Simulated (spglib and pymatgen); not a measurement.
**PrSi2Ag in Cmcm**

Space group Cmcm (No. 63); a = 4.2825 Å, b = 17.4794 Å, c = 4.2575 Å, α = 90.00°, β = 90.00°, γ = 90.00°

```json
[
 {"atom": "Pr", "site": "4c", "symmetry": "m2m", "x": "0.0000", "y": "0.4024", "z": "0.2500"},
 {"atom": "Si", "site": "4c", "symmetry": "m2m", "x": "0.0000", "y": "0.0319", "z": "0.2500"},
 {"atom": "Si", "site": "4c", "symmetry": "m2m", "x": "0.0000", "y": "0.1651", "z": "0.2500"},
 {"atom": "Ag", "site": "4c", "symmetry": "m2m", "x": "0.0000", "y": "0.7480", "z": "0.2500"}
]
```

Question: Decompose the zone-centre vibrations into irreducible representations and say which are IR or Raman active.

Answer: Point group mmm, 8 atoms in the primitive cell, 24 modes. Γ = 4Ag + 4B1g + 4B3g + 4B1u + 4B2u + 4B3u. Acoustic: B1u + B2u + B3u. IR active: 3B1u + 3B2u + 3B3u. Raman active: 4Ag + 4B1g + 4B3g. Silent: none. (Labels as in phonopy's character tables, standard setting.)

The structure is the DFT-relaxed one (GGA, GGA+U or r2SCAN) of Materials Project entry mp-1025554. Worked out with spglib and pymatgen to 0.01 Å.
